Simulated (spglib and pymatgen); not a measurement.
AgI: one structure

This cell was written in a non-standard basis with a shifted origin.

```cif
data_Ag2I2
_chemical_formula_sum 'Ag2 I2'
_space_group_name_H-M_alt 'P 1'
_space_group_IT_number 1
_cell_length_a 8.00966
_cell_length_b 8.00966
_cell_length_c 9.17322
_cell_angle_alpha 150.828
_cell_angle_beta 29.172
_cell_angle_gamma 133.500
loop_
_space_group_symop_operation_xyz
  'x, y, z'
loop_
_atom_site_label
_atom_site_type_symbol
_atom_site_fract_x
_atom_site_fract_y
_atom_site_fract_z
_atom_site_occupancy
Ag1 Ag 0.57943 0.43495 0.38929 1
Ag2 Ag 0.07943 0.93495 0.38929 1
I1 I 0.80025 0.71413 0.16847 1
I2 I 0.85861 0.65577 0.61011 1
```

**Question.** What is the symmetry of this crystal? Give space group, standard cell and sites.

**Answer.** Tetragonal, point group 4/mmm, Pearson symbol tP4; the primitive cell holds 4 atoms. Sites, in one of the equivalent choices of origin:

Space group P4/nmm, origin choice 1 (No. 129); a = 4.4714 Å, b = 4.4714 Å, c = 6.6454 Å, α = 90.00°, β = 90.00°, γ = 90.00°

```
atom  site  symmetry       x       y       z
----  ----  --------  ------  ------  ------
Ag      2a      -4m2  0.0000  0.0000  0.0000
I       2c       4mm  0.5000  0.0000  0.2792
```

The structure is the DFT-relaxed one (GGA, GGA+U or r2SCAN) of Materials Project entry mp-567809. Analysis: spglib and pymatgen, 0.01 Å.
